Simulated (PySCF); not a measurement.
Gas-phase reaction: 3 AlCH3 + 2 CH4 + C4H10 (isobutane) = 3 Al(CH3)3

Energies from PySCF, thermal terms from the rigid-rotor harmonic-oscillator model, ideal gas at 1 bar. † marks an energy on the PBE0/def2-TZVP geometry and frequencies; other levels use their own. MP2 freezes the core. 6-31G* has spherical d functions here. All species are closed-shell singlets. B3LYP is the form with VWN-RPA correlation. Methyl groups turn as free rotors in Al(CH3)3. AlCH3: computed as isolated molecules; such fragments, hydroxides, amides, oligomers or adducts are transient or little studied in the gas. MP2 isn't extrapolated to the basis-set limit; its ΔH°(298 K) is -410.0 kJ in def2-SVP and -467.3 kJ in def2-TZVPP. The harmonic model lacks anharmonicity and excited electronic states, which grow with temperature; levels with a mode under 35 cm⁻¹ are left out. Internal rotation in C4H10 (isobutane) is treated as a harmonic vibration of one conformer, which makes the entropy rough.

ΔH° and ΔS° at 298 K: B3LYP/6-31G* -359 kJ, -342 J/K; HF/6-31G* -328 kJ, -343 J/K; HF/def2-TZVP† -366 kJ, -341 J/K; MP2/def2-TZVPP† -467 kJ, -341 J/K; r2SCAN/def2-TZVP† -501 kJ, -341 J/K; ωB97X-V/def2-TZVP† -469 kJ, -341 J/K.

Problem. With the heat capacities included, give log10 K (1 bar) at 600, 1000, 1200, 1600, 2500 K from B3LYP/6-31G*, HF/6-31G*, HF/def2-TZVP†, MP2/def2-TZVPP†, r2SCAN/def2-TZVP†, ωB97X-V/def2-TZVP†.

Solution. 
```tsv
T (K)	B3LYP/6-31G*	HF/6-31G*	HF/def2-TZVP†	MP2/def2-TZVPP†	r2SCAN/def2-TZVP†	ωB97X-V/def2-TZVP†
600	13.6	10.9	14.3	23.1	26.1	23.2
1000	1.5	-0.1	2.0	7.3	9.1	7.3
1200	-1.5	-2.8	-1.0	3.4	4.9	3.4
1600	-5.1	-6.0	-4.7	-1.4	-0.3	-1.4
2500	-8.9	-9.4	-8.6	-6.5	-5.8	-6.5
```
